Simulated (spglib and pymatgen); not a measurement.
# LuAl3 in Pm-3m

Space group Pm-3m (No. 221); a = b = c = 4.169 Å, α = β = γ = 90.00°

```csv
atom,site,symmetry,x,y,z
Lu,1a,m-3m,0.0000,0.0000,0.0000
Al,3c,4/mm.m,0.0000,0.5000,0.5000
```

In a 2×2×2 supercell of the conventional cell, repeated periodically, the Al atom at (0.0000, 0.5000, 0.5000) of the first cell is replaced by Sc; no atom relaxes.

Question: What space group results, and how do the sites split?

Answer: Tetragonal, point group 4/mmm (order 16, from 48), Pearson symbol tP32. Geometry alone; nothing is said of energy. Sites in one of the equivalent settings:

Space group P4/mmm (No. 123); a = b = c = 8.337 Å, α = β = γ = 90.00°

```json
[
 {"atom": "Lu", "site": "4j", "symmetry": "m.2m", "x": "0.2500", "y": "0.2500", "z": "0.0000"},
 {"atom": "Lu", "site": "4k", "symmetry": "m.2m", "x": "0.2500", "y": "0.2500", "z": "0.5000"},
 {"atom": "Sc", "site": "1a", "symmetry": "4/mmm", "x": "0.0000", "y": "0.0000", "z": "0.0000"},
 {"atom": "Al", "site": "2f", "symmetry": "mmm.", "x": "0.0000", "y": "0.5000", "z": "0.0000"},
 {"atom": "Al", "site": "1c", "symmetry": "4/mmm", "x": "0.5000", "y": "0.5000", "z": "0.0000"},
 {"atom": "Al", "site": "1b", "symmetry": "4/mmm", "x": "0.0000", "y": "0.0000", "z": "0.5000"},
 {"atom": "Al", "site": "2e", "symmetry": "mmm.", "x": "0.0000", "y": "0.5000", "z": "0.5000"},
 {"atom": "Al", "site": "1d", "symmetry": "4/mmm", "x": "0.5000", "y": "0.5000", "z": "0.5000"},
 {"atom": "Al", "site": "8s", "symmetry": ".m.", "x": "0.0000", "y": "0.2500", "z": "0.2500"},
 {"atom": "Al", "site": "8t", "symmetry": ".m.", "x": "0.2500", "y": "0.5000", "z": "0.2500"}
]
```

Structure: Materials Project mp-2805, relaxed with DFT. (spglib and pymatgen; tolerance 0.01 Å.)
